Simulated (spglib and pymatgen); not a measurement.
**ErAgS2 in I4₁md**

```cif
data_Ag4Er4S8
_chemical_formula_sum 'Er4 Ag4 S8'
_space_group_name_H-M_alt 'I41md'
_space_group_IT_number 109
_space_group_name_Hall 'I 4bw -2'
_cell_length_a 5.37347
_cell_length_b 5.37347
_cell_length_c 11.88954
_cell_angle_alpha 90.000
_cell_angle_beta 90.000
_cell_angle_gamma 90.000
loop_
_atom_site_label
_atom_site_type_symbol
_atom_site_symmetry_multiplicity
_atom_site_Wyckoff_symbol
_atom_site_fract_x
_atom_site_fract_y
_atom_site_fract_z
_atom_site_occupancy
Er1 Er 4 a 0.00000 0.00000 0.25297 1
Ag1 Ag 4 a 0.00000 0.00000 0.71531 1
S1 S 4 a 0.00000 0.00000 0.48323 1
S2 S 4 a 0.00000 0.00000 0.02710 1
```

Task: Decompose the zone-centre vibrations into irreducible representations and say which are IR or Raman active.

Result: Point group 4mm, 8 atoms in the primitive cell, 24 modes. Γ = 4A1 + 4B1 + 8E. Acoustic: A1 + E. IR active: 3A1 + 7E. Raman active: 3A1 + 4B1 + 7E. Silent: none. (Labels as in phonopy's character tables, standard setting.)

Coordinates from mp-1079321 of the Materials Project (computed, not measured). (spglib and pymatgen; tolerance 0.01 Å.)
